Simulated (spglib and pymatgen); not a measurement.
Space group Pnma (No. 62); a = 12.9282 Å, b = 9.2377 Å, c = 6.8551 Å, α = 90.00°, β = 90.00°, γ = 90.00°

```tsv
atom	site	symmetry	x	y	z
Cs	8d	1	0.1464	0.5065	0.2979
Cs	4c	.m.	0.4240	0.2500	0.3501
Sb	4c	.m.	0.1127	0.2500	0.7250
O	4c	.m.	0.2335	0.2500	0.5678
O	4c	.m.	0.0038	0.7500	0.4436
O	8d	1	0.1115	0.0809	0.8808
```

Problem. List the spots of the zero-order Laue zone for the beam along [011].

Solution. one of each Friedel pair, out to 0.39 1/Å (kinematic intensities, thin crystal, no double diffraction; above 0.5 % of the strongest):

| hkl | g (1/Å) | d (Å) | I (%) |
|---|---|---|---|
| 200 | 0.155 | 6.464 | 1.3 |
| 0 1 -1 | 0.182 | 5.505 | 2.5 |
| 1 1 -1 | 0.197 | 5.065 | 3.5 |
| 1 -1 1 | 0.197 | 5.065 | 3.5 |
| 2 1 -1 | 0.239 | 4.191 | 1.9 |
| 2 -1 1 | 0.239 | 4.191 | 1.9 |
| 3 1 -1 | 0.295 | 3.393 | 1.9 |
| 3 -1 1 | 0.295 | 3.393 | 1.9 |
| 400 | 0.309 | 3.232 | 100 |
| 4 1 -1 | 0.359 | 2.787 | 3.8 |
| 4 -1 1 | 0.359 | 2.787 | 3.8 |
| 0 2 -2 | 0.363 | 2.752 | 5.5 |
| 1 2 -2 | 0.371 | 2.692 | 8.1 |
| 1 -2 2 | 0.371 | 2.692 | 8.1 |
| 2 2 -2 | 0.395 | 2.532 | 4.4 |
| 2 -2 2 | 0.395 | 2.532 | 4.4 |

The structure is the DFT-relaxed one (GGA, GGA+U or r2SCAN) of Materials Project entry mp-1201472. Analysis: spglib and pymatgen, 0.01 Å.
